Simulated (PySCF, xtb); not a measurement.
Si(Me)(SiH3) (CH6Si2), SMILES C[Si][SiH3] (connectivity only; charge and spin as stated), neutral, multiplicity 1.

Harmonic wavenumbers (cm⁻¹) from GFN2-xTB in xtb at its own minimum, in rising order: 82, 98, 146, 348, 377, 492, 683, 697, 798, 820, 830, 879, 1359, 1482, 1498, 2117, 2122, 2150, 2996, 2998, 3015.

**Question.** What does ωB97X-D3(BJ)/def2-SVP (PySCF) give at its own minimum? (Estimate from the structure and the level; the computed values follow.)

**Answer.** 85, 129, 173, 356, 430, 516, 550, 691, 815, 884, 942, 957, 1259, 1407, 1446, 2196, 2212, 2239, 3023, 3120, 3169. Paired by order, the mean absolute difference is 64 cm⁻¹ and the zero-point energies are 37.1 and 38.0 kcal/mol.
